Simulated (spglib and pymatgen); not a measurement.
Space group I-43d (No. 220); a = b = c = 8.306 Å, α = β = γ = 90.00°

```
atom  site  symmetry       x       y       z
----  ----  --------  ------  ------  ------
Dy     12b      -4..  0.1250  0.5000  0.2500
S      16c       .3.  0.1787  0.1787  0.1787
```

Question: Decompose the zone-centre vibrations into irreducible representations and say which are IR or Raman active.

Answer: Point group -43m, 14 atoms in the primitive cell, 42 modes. Γ = A1 + 2A2 + 3E + 5T1 + 6T2. Acoustic: T2. IR active: 5T2. Raman active: A1 + 3E + 5T2. Silent: 2A2 + 5T1. (Labels as in phonopy's character tables, standard setting.)

Question: Can this crystal be polar, piezoelectric or chiral, and how many independent tensor components has it?

Answer: 
- Point group: -43m
- Centre of inversion: no
- Chiral (Sohncke) group: no
- Spontaneous polarisation: forbidden
- Dielectric tensor: 1 independent; non-zero ε11, ε22, ε33
- Piezoelectric tensor: 1 independent; non-zero d14, d25, d36
- Elastic tensor: 3 independent; non-zero C11, C12, C13, C22, C23, C33, C44, C55, C66

(Cartesian frame: a along x, b in the xy plane; Voigt indices.)

Structure: Materials Project mp-556095, relaxed with DFT. By spglib and pymatgen, symprec 0.01 Å.
